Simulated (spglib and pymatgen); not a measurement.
An unreduced description of a crystal follows.

```
ScFeGe
1.0
    3.29260    -5.70295     3.95167
   -3.29260     5.70295     0.00000
   -6.58520     0.00000     3.95167
Fe Ge Sc
3 3 3
Cartesian
 -5.82537   1.04221   6.33054
 -5.82537   3.65975   2.37887
 -3.55851   2.35098   2.37887
 -5.06978  -1.45100   6.33058
 -5.06975   2.35098   4.35470
 -1.77718   0.45002   2.37887
 -3.69993  -0.02161   4.35470
 -0.40733  -0.97937   4.35470
 -7.80939   2.35098   4.35470
```

Problem. Determine the space group and list the independent atoms.

Solution. Hexagonal, point group -6m2, Pearson symbol hP9; the primitive cell holds 9 atoms. Sites, in one of the equivalent choices of origin:

Space group P-62m (No. 189); a = b = 6.585 Å, c = 3.952 Å, α = β = 90.00°, γ = 120.00°

```
atom  site  symmetry       x       y       z
----  ----  --------  ------  ------  ------
Sc      3g       m2m  0.4160  0.4160  0.5000
Fe      3f       m2m  0.0000  0.2295  0.0000
Ge      1b      -62m  0.0000  0.0000  0.5000
Ge      2c      -6..  0.3333  0.6667  0.0000
```

Structure: Materials Project mp-9549, relaxed with DFT. (spglib and pymatgen; tolerance 0.01 Å.)
